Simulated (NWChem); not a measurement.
System: C₃H₆BCl; SMILES ClB(C)C=C

Excerpt of the output:

```
             Northwest Computational Chemistry Package (NWChem) 7.3.0
             --------------------------------------------------------

 CS  symmetry detected

                             Geometry "geometry" -> ""
                             -------------------------

 Output coordinates in angstroms (scale by  1.889725989 to convert to a.u.)

  No.       Tag          Charge          X              Y              Z
 ---- ---------------- ---------- -------------- -------------- --------------
    1 B                    5.0000    -0.19198487     0.08552732     0.00000000
    2 Cl                  17.0000     0.43971164     1.67983603     0.00000000
    3 C                    6.0000    -1.75852006    -0.13129079     0.00000000
    4 H                    1.0000    -2.07199503    -0.70605495    -0.87040909
    5 H                    1.0000    -2.32104714     0.79873478     0.00000000
    6 H                    1.0000    -2.07199503    -0.70605495     0.87040909
    7 C                    6.0000     0.82451094    -1.09264196     0.00000000
    8 C                    6.0000     0.49535632    -2.38347243     0.00000000
    9 H                    1.0000     1.88293316    -0.85281295     0.00000000
   10 H                    1.0000     1.23286441    -3.17092157     0.00000000
   11 H                    1.0000    -0.53401719    -2.70330840     0.00000000

 Effective nuclear repulsion energy (a.u.)     186.2057448095

      Symmetry information
      --------------------

 Group name             Cs
 Group number              2
 Group order               2
 No. of unique centers    10

                                Z-matrix (autoz)
                                --------

 Units are Angstrom for bonds and degrees for angles

[...]

      ----------------------
      Optimization converged
      ----------------------

  Step       Energy      Delta E   Gmax     Grms     Xrms     Xmax
  ---- ---------------- -------- -------- -------- -------- --------
@    5    -602.43195958 -3.2D-07  0.00002  0.00001  0.00063  0.00139
                                     ok       ok       ok       ok

                                Z-matrix (autoz)
                                --------

 Units are Angstrom for bonds and degrees for angles

[...]

 Rotational Constants
 --------------------
 A=   0.220418 cm-1  (  0.317125 K)
 B=   0.081719 cm-1  (  0.117572 K)
 C=   0.060284 cm-1  (  0.086733 K)

 Temperature                      =   298.15K
 frequency scaling parameter      =   1.0000

 Zero-Point correction to Energy  =   52.956 kcal/mol  (  0.084391 au)
 Thermal correction to Energy     =   56.647 kcal/mol  (  0.090273 au)
 Thermal correction to Enthalpy   =   57.239 kcal/mol  (  0.091217 au)

 Total Entropy                    =   77.237 cal/mol-K
   - Translational                =   39.320 cal/mol-K (mol. weight =  88.0251)
   - Rotational                   =   26.787 cal/mol-K (symmetry #  =        1)
   - Vibrational                  =   11.130 cal/mol-K

 Cv (constant volume heat capacity) =   19.917 cal/mol-K
   - Translational                  =    2.979 cal/mol-K
   - Rotational                     =    2.979 cal/mol-K
   - Vibrational                    =   13.958 cal/mol-K

[normal modes left out]

 ----------------------------------------------------------------------------
 Normal Eigenvalue ||           Projected Infra Red Intensities
  Mode   [cm**-1]  || [atomic units] [(debye/angs)**2] [(KM/mol)] [arbitrary]
 ------ ---------- || -------------- ----------------- ---------- -----------
    1      -87.214 ||    0.001162           0.027         1.132       0.549
    2       -0.000 ||    0.000051           0.001         0.050       0.024
    3       -0.000 ||    0.000279           0.006         0.272       0.132
    4       -0.000 ||    0.000239           0.006         0.233       0.113
    5        0.000 ||    0.000502           0.012         0.489       0.237
    6        0.000 ||    0.000196           0.005         0.191       0.093
    7        0.000 ||    0.000160           0.004         0.156       0.075
    8       83.289 ||    0.000026           0.001         0.026       0.012
    9      211.459 ||    0.000407           0.009         0.396       0.192
   10      301.113 ||    0.001400           0.032         1.365       0.661
   11      352.391 ||    0.000511           0.012         0.498       0.241
   12      393.619 ||    0.001098           0.025         1.071       0.519
   13      584.058 ||    0.005174           0.119         5.044       2.445
   14      618.368 ||    0.016891           0.390        16.466       7.980
   15      824.570 ||    0.016594           0.383        16.177       7.840
   16      849.532 ||    0.026412           0.609        25.748      12.479
   17      987.395 ||    0.052823           1.219        51.495      24.957
   18     1013.617 ||    0.031330           0.723        30.542      14.802
   19     1054.292 ||    0.008725           0.201         8.506       4.122
   20     1061.166 ||    0.193611           4.467       188.742      91.474
   21     1185.220 ||    0.049668           1.146        48.419      23.466
   22     1298.966 ||    0.016532           0.381        16.116       7.811
   23     1328.531 ||    0.105396           2.432       102.745      49.796
   24     1420.545 ||    0.029948           0.691        29.195      14.149
   25     1433.581 ||    0.007302           0.168         7.119       3.450
   26     1439.044 ||    0.043335           1.000        42.245      20.474
   27     1692.630 ||    0.058131           1.341        56.669      27.465
   28     3051.826 ||    0.000679           0.016         0.662       0.321
   29     3130.812 ||    0.002097           0.048         2.044       0.991
   30     3147.118 ||    0.011204           0.258        10.922       5.293
   31     3173.184 ||    0.003675           0.085         3.583       1.736
   32     3180.641 ||    0.006317           0.146         6.158       2.984
   33     3243.983 ||    0.006593           0.152         6.427       3.115
 ----------------------------------------------------------------------------

 ===============================================================================
      Negative Nuclear Hessian Mode    1  Eigenvalue =    -87.21 cm**(-1)
 -------------------------------------------------------------------------------
   Raw step length:  0.520 angstroms ;  The Raw step for this mode is:
    1 B                    5.0000     0.00000011    -0.00000003    -0.01677161
    2 Cl                  17.0000    -0.00000008     0.00000002     0.00900077
    3 C                    6.0000     0.00000011     0.00000006    -0.00264190
    4 H                    1.0000    -0.01128559    -0.26279094     0.17998684
    5 H                    1.0000     0.00000028     0.00000016    -0.25661478
    6 H                    1.0000     0.01128569     0.26279118     0.17998687
    7 C                    6.0000     0.00000008    -0.00000007    -0.00648130
    8 C                    6.0000    -0.00000007    -0.00000003    -0.00979629
    9 H                    1.0000     0.00000011    -0.00000019     0.01418593
   10 H                    1.0000    -0.00000019    -0.00000014     0.00932304
   11 H                    1.0000    -0.00000011     0.00000012    -0.03068956

  Geometry after  100.0% step for mode  1; Step length =  0.520 angstroms
   Maximum component (any atom: x,y, or z) displacement:  0.497
    1 B                    5.0000    -0.20282512     0.07030969    -0.01677161
    2 Cl                  17.0000     0.44507281     1.72033140     0.00900077
    3 C                    6.0000    -1.75654575    -0.13611223    -0.00264190
    4 H                    1.0000    -2.07298154    -0.98908783    -0.70117689
    5 H                    1.0000    -2.32256703     0.80462076    -0.25661478
    6 H                    1.0000    -2.05041027    -0.46350571     1.06115061
    7 C                    6.0000     0.83680745    -1.08515178    -0.00648130
    8 C                    6.0000     0.48524338    -2.38089283    -0.00979629
    9 H                    1.0000     1.90614241    -0.84101254     0.01418593
   10 H                    1.0000     1.22350700    -3.19041231     0.00932304
   11 H                    1.0000    -0.56562585    -2.69154637    -0.03068956

  Geometry after -100.0% step for mode  1; Step length =  0.520 angstroms
   Maximum component (any atom: x,y, or z) displacement:  0.497
    1 B                    5.0000    -0.20282534     0.07030976     0.01677161
    2 Cl                  17.0000     0.44507298     1.72033136    -0.00900077
    3 C                    6.0000    -1.75654598    -0.13611234     0.00264190
    4 H                    1.0000    -2.05041037    -0.46350594    -1.06115058
    5 H                    1.0000    -2.32256758     0.80462045     0.25661478
    6 H                    1.0000    -2.07298164    -0.98908806     0.70117686
    7 C                    6.0000     0.83680729    -1.08515164     0.00648130
    8 C                    6.0000     0.48524352    -2.38089277     0.00979629
    9 H                    1.0000     1.90614219    -0.84101216    -0.01418593
   10 H                    1.0000     1.22350738    -3.19041204    -0.00932304
   11 H                    1.0000    -0.56562562    -2.69154660     0.03068956

  Geometry after   50.0% step for mode  1; Step length =  0.260 angstroms
   Maximum component (any atom: x,y, or z) displacement:  0.248
    1 B                    5.0000    -0.20282517     0.07030970    -0.00838580
    2 Cl                  17.0000     0.44507285     1.72033139     0.00450039
    3 C                    6.0000    -1.75654581    -0.13611226    -0.00132095
    4 H                    1.0000    -2.06733875    -0.85769236    -0.79117031
    5 H                    1.0000    -2.32256717     0.80462068    -0.12830739
    6 H                    1.0000    -2.05605311    -0.59490129     0.97115717
    7 C                    6.0000     0.83680741    -1.08515174    -0.00324065
    8 C                    6.0000     0.48524341    -2.38089281    -0.00489815
    9 H                    1.0000     1.90614236    -0.84101244     0.00709296
   10 H                    1.0000     1.22350710    -3.19041224     0.00466152
   11 H                    1.0000    -0.56562579    -2.69154643    -0.01534478

  Geometry after  -50.0% step for mode  1; Step length =  0.260 angstroms
   Maximum component (any atom: x,y, or z) displacement:  0.248
    1 B                    5.0000    -0.20282529     0.07030974     0.00838580
    2 Cl                  17.0000     0.44507294     1.72033137    -0.00450039
    3 C                    6.0000    -1.75654592    -0.13611232     0.00132095
    4 H                    1.0000    -2.05605316    -0.59490141    -0.97115716
    5 H                    1.0000    -2.32256744     0.80462053     0.12830739
    6 H                    1.0000    -2.06733880    -0.85769247     0.79117030
    7 C                    6.0000     0.83680733    -1.08515167     0.00324065
    8 C                    6.0000     0.48524348    -2.38089279     0.00489815
    9 H                    1.0000     1.90614225    -0.84101225    -0.00709296
   10 H                    1.0000     1.22350728    -3.19041210    -0.00466152
   11 H                    1.0000    -0.56562568    -2.69154654     0.01534478

  Geometry after   40.3% step for mode  1; Step length =  0.210 angstroms
   Maximum component (any atom: x,y, or z) displacement:  0.200
    1 B                    5.0000    -0.20282518     0.07030971    -0.00675453
    2 Cl                  17.0000     0.44507286     1.72033138     0.00362494
    3 C                    6.0000    -1.75654582    -0.13611226    -0.00106399
    4 H                    1.0000    -2.06624107    -0.83213224    -0.80867656
    5 H                    1.0000    -2.32256719     0.80462067    -0.10334799
    6 H                    1.0000    -2.05715080    -0.62046143     0.95365091
    7 C                    6.0000     0.83680741    -1.08515174    -0.00261025
    8 C                    6.0000     0.48524342    -2.38089281    -0.00394532
    9 H                    1.0000     1.90614235    -0.84101243     0.00571318
   10 H                    1.0000     1.22350711    -3.19041223     0.00375472
   11 H                    1.0000    -0.56562578    -2.69154644    -0.01235979

  Geometry after  -40.3% step for mode  1; Step length =  0.210 angstroms
   Maximum component (any atom: x,y, or z) displacement:  0.200
    1 B                    5.0000    -0.20282528     0.07030974     0.00675453
    2 Cl                  17.0000     0.44507293     1.72033137    -0.00362494
    3 C                    6.0000    -1.75654591    -0.13611231     0.00106399
    4 H                    1.0000    -2.05715084    -0.62046153    -0.95365090
    5 H                    1.0000    -2.32256742     0.80462054     0.10334799
    6 H                    1.0000    -2.06624111    -0.83213233     0.80867655
    7 C                    6.0000     0.83680734    -1.08515168     0.00261025
    8 C                    6.0000     0.48524348    -2.38089279     0.00394532
    9 H                    1.0000     1.90614226    -0.84101227    -0.00571318
   10 H                    1.0000     1.22350727    -3.19041212    -0.00375472
   11 H                    1.0000    -0.56562569    -2.69154653     0.01235979

  Geometry after   20.1% step for mode  1; Step length =  0.105 angstroms
   Maximum component (any atom: x,y, or z) displacement:  0.100
    1 B                    5.0000    -0.20282521     0.07030972    -0.00337726
    2 Cl                  17.0000     0.44507288     1.72033138     0.00181247
    3 C                    6.0000    -1.75654584    -0.13611227    -0.00053199
    4 H                    1.0000    -2.06396851    -0.77921456    -0.84492015
    5 H                    1.0000    -2.32256725     0.80462063    -0.05167400
    6 H                    1.0000    -2.05942338    -0.67337916     0.91740732
    7 C                    6.0000     0.83680739    -1.08515172    -0.00130513
    8 C                    6.0000     0.48524344    -2.38089281    -0.00197266
    9 H                    1.0000     1.90614232    -0.84101239     0.00285659
   10 H                    1.0000     1.22350715    -3.19041220     0.00187736
   11 H                    1.0000    -0.56562576    -2.69154646    -0.00617989

  Geometry after  -20.1% step for mode  1; Step length =  0.105 angstroms
   Maximum component (any atom: x,y, or z) displacement:  0.100
    1 B                    5.0000    -0.20282525     0.07030973     0.00337726
    2 Cl                  17.0000     0.44507291     1.72033137    -0.00181247
    3 C                    6.0000    -1.75654589    -0.13611230     0.00053199
    4 H                    1.0000    -2.05942340    -0.67337921    -0.91740732
    5 H                    1.0000    -2.32256736     0.80462057     0.05167400
    6 H                    1.0000    -2.06396853    -0.77921461     0.84492014
    7 C                    6.0000     0.83680736    -1.08515169     0.00130513
    8 C                    6.0000     0.48524346    -2.38089279     0.00197266
    9 H                    1.0000     1.90614228    -0.84101231    -0.00285659
   10 H                    1.0000     1.22350723    -3.19041215    -0.00187736
   11 H                    1.0000    -0.56562571    -2.69154651     0.00617989
```

Level: PBE0/def2-SVP. The optimisation ended at a saddle point (imaginary frequency).

Which NWChem input produces such a log?

Several could match; the one computed here: the input that was run:
```
start job
memory heap 200 mb stack 900 mb global 1100 mb
geometry units angstroms
  B     -0.126131     0.001906     0.206861
  Cl     0.719334     1.431975    -0.218524
  C     -0.965204    -0.037146     1.546814
  H     -2.011995    -0.259119     1.344499
  H     -0.928401     0.895248     2.104195
  H     -0.610287    -0.828928     2.205306
  C     -0.025341    -1.210674    -0.763107
  C     -0.621734    -2.387250    -0.577173
  H      0.573906    -1.097061    -1.660755
  H     -0.525933    -3.203805    -1.275782
  H     -1.233798    -2.578965     0.289158
end
basis spherical
  * library def2-svp
end
dft
  xc pbe0
  iterations 150
end
driver
  maxiter 120
end
task dft optimize
task dft freq
```
